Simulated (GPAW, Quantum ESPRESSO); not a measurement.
A GPAW input for a self-consistent single point of ScAu2 (P1, 3 atoms in the cell) (DFT LDA (Perdew-Wang 92), plane waves, GPAW PAW datasets LDA (gpaw-data 1.0.1)):

```python
from ase import Atoms
from ase.units import GPa
from gpaw import GPAW

atoms = Atoms(['Sc', 'Au', 'Au'],
              cell=[[-1.772095, 1.772095, 4.388505],
                    [1.772095, -1.772095, 4.388505],
                    [1.772095, 1.772095, -4.388505]],
              scaled_positions=[[0.002826, 0.004337, 0.005505],
                                [0.657580, 0.661213, -0.000903],
                                [0.339593, 0.334450, -0.004602]],
              pbc=True)

calc = GPAW(mode={'name': 'pw', 'ecut': 850},
            xc='LDA',
            kpts={'size': (6, 6, 7), 'gamma': True},
            occupations={'name': 'fermi-dirac', 'width': 0.1},
            nbands=-7,
            convergence={'forces': 0.001},
            symmetry={'symmorphic': False, 'tolerance': 0.0005},
            maxiter=150,
            txt='-')

atoms.calc = calc

energy = atoms.get_potential_energy()
print('Energy (eV):', round(energy, 6))
forces = atoms.get_forces()
print('Forces (eV/Ang):')
print(forces.round(5))
stress = atoms.get_stress()
print('Stress (GPa, Voigt):', (stress / GPa).round(4))
```

**Question.** Give the Quantum ESPRESSO input for the same structure, mesh, smearing and functional.

**Answer.** One input that does it (others would too):

```fortran
&control
  calculation = 'scf'
  prefix = 'scf'
  outdir = './work'
  pseudo_dir = './'
  tprnfor = .true.
  tstress = .true.
/
&system
  ibrav = 0
  nat = 3
  ntyp = 2
  ecutwfc = 55
  ecutrho = 495
  occupations = 'smearing'
  smearing = 'fd'
  degauss = 0.0073499
/
&electrons
  conv_thr = 1.0d-10
/
ATOMIC_SPECIES
Sc    44.9559  Sc.pz-spn-kjpaw_psl.1.0.0.UPF
Au   196.9666  Au.pz-n-kjpaw_psl.1.0.0.UPF
CELL_PARAMETERS angstrom
  -1.772095000     1.772095000     4.388505000
   1.772095000    -1.772095000     4.388505000
   1.772095000     1.772095000    -4.388505000
ATOMIC_POSITIONS crystal
Sc    0.002826000    0.004337000    0.005505000
Au    0.657580000    0.661213000   -0.000903000
Au    0.339593000    0.334450000   -0.004602000
K_POINTS automatic
6 6 7  0 0 0
```

Basis settings and potentials, where a program has them, do not carry over. This input uses DFT, LDA (PZ), plane waves, PSlibrary PAW (LDA) pseudopotentials. LDA parametrisations can differ slightly between programs.

The starting cell comes from a database of computed structures (which also holds hypothetical and non-ambient phases and stackings), without a prior relaxation at this level. Its atoms were displaced at random from the sites of space group no. 139.
